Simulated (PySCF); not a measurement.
Gas-phase reaction: 2 SiHCl + 2 SiH4 ⇌ Si2H6 + 2 SiH2Cl

Method: PySCF energies plus ideal-gas RRHO corrections (1 bar). † marks an energy on the PBE0/def2-TZVP geometry and frequencies; other levels use their own. MP2 and CCSD(T) freeze the core. 6-31G* has spherical d functions here. Open shells (unrestricted): SiH2Cl (multiplicity 2); the rest are closed-shell singlets. B3LYP is the form with VWN-RPA correlation. SiHCl, SiH2Cl: computed as isolated molecules; such fragments, hydroxides, amides, oligomers or adducts are transient or little studied in the gas. MP2 isn't extrapolated to the basis-set limit. CCSD(T) isn't extrapolated to the basis-set limit.

```
level                ΔH°(298 K), kJ
-------------------  --------------
B3LYP/6-31G*                    -41
B3LYP/def2-TZVP†                ___
BLYP/def2-TZVP†                 -23
CCSD(T)/def2-SVP†               ___
CCSD(T)/def2-TZVPP†             ___
HF/6-31G*                       -95
MP2/def2-TZVPP†                 -69
PBE0/def2-TZVP                  -90
r2SCAN/def2-TZVP†              -113
ωB97X-V/def2-TZVP†              ___
```

Task: Complete the blanks.

Result: 
- B3LYP/def2-TZVP†, ΔH°(298 K), kJ: -41
- CCSD(T)/def2-SVP†, ΔH°(298 K), kJ: -36
- CCSD(T)/def2-TZVPP†, ΔH°(298 K), kJ: -46
- ωB97X-V/def2-TZVP†, ΔH°(298 K), kJ: -68
